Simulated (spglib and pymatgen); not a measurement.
## Na2SnF6 in P4₂/mnm

Space group P4₂/mnm (No. 136); a = b = 5.0226 Å, c = 10.0306 Å, α = β = γ = 90.00°

| atom | site | symmetry | x | y | z |
|---|---|---|---|---|---|
| Na | 4e | 2.mm | 0.0000 | 0.0000 | 0.3362 |
| Sn | 2a | m.mm | 0.0000 | 0.0000 | 0.0000 |
| F | 4f | m.2m | 0.2792 | 0.2792 | 0.0000 |
| F | 8j | ..m | 0.3123 | 0.3123 | 0.3537 |

The cell is strained by +2 % along [111]; perpendicular directions and fractional coordinates are kept.

Q: Give the symmetry of the changed crystal and its independent sites.

A: Monoclinic, point group 2/m (order 4, from 16), Pearson symbol mS36. (No energy is implied.) Sites in one of the equivalent settings:

Space group C2/m (No. 12); a = 7.151 Å, b = 7.103 Å, c = 10.165 Å, α = γ = 90.00°, β = 91.07°

| atom | site | symmetry | x | y | z |
|---|---|---|---|---|---|
| Na | 4i | m | 0.0000 | 0.0000 | 0.3362 |
| Na | 4i | m | 0.0000 | 0.5000 | 0.1638 |
| Sn | 2a | 2/m | 0.0000 | 0.0000 | 0.0000 |
| Sn | 2d | 2/m | 0.0000 | 0.5000 | 0.5000 |
| F | 4i | m | 0.2792 | 0.0000 | 0.0000 |
| F | 4h | 2 | 0.5000 | 0.2792 | 0.5000 |
| F | 4i | m | 0.3123 | 0.0000 | 0.3537 |
| F | 8j | 1 | 0.0000 | 0.1877 | 0.1463 |
| F | 4i | m | 0.3123 | 0.0000 | 0.6463 |

Structure: Materials Project mp-8081, relaxed with DFT. By spglib and pymatgen, symprec 0.01 Å.
